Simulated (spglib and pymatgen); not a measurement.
# Rb2CeAgCl6: a form to analyse

Space group Fm-3m (No. 225); a = b = c = 10.9747 Å, α = β = γ = 90.00°

```
atom  site  symmetry       x       y       z
----  ----  --------  ------  ------  ------
Rb      8c      -43m  0.2500  0.2500  0.2500
Ce      4b      m-3m  0.5000  0.5000  0.5000
Ag      4a      m-3m  0.0000  0.0000  0.0000
Cl     24e      4m.m  0.0000  0.0000  0.2502
```

Q: Which reflections appear in the electron diffraction pattern down [112]?

A: one of each Friedel pair, out to 0.52 1/Å (kinematic intensities, thin crystal, no double diffraction; above 0.5 % of the strongest):

| hkl | g (1/Å) | d (Å) | I (%) |
|---|---|---|---|
| 1 1 -1 | 0.158 | 6.336 | 3.3 |
| 2 -2 0 | 0.258 | 3.880 | 46 |
| 3 -1 -1 | 0.302 | 3.309 | 0.7 |
| 1 -3 1 | 0.302 | 3.309 | 0.7 |
| 2 2 -2 | 0.316 | 3.168 | 31 |
| 4 0 -2 | 0.407 | 2.454 | 8.2 |
| 0 4 -2 | 0.407 | 2.454 | 8.2 |
| 4 -4 0 | 0.515 | 1.940 | 100 |

The structure is the DFT-relaxed one (GGA, GGA+U or r2SCAN) of Materials Project entry mp-1110809. (spglib and pymatgen; tolerance 0.01 Å.)
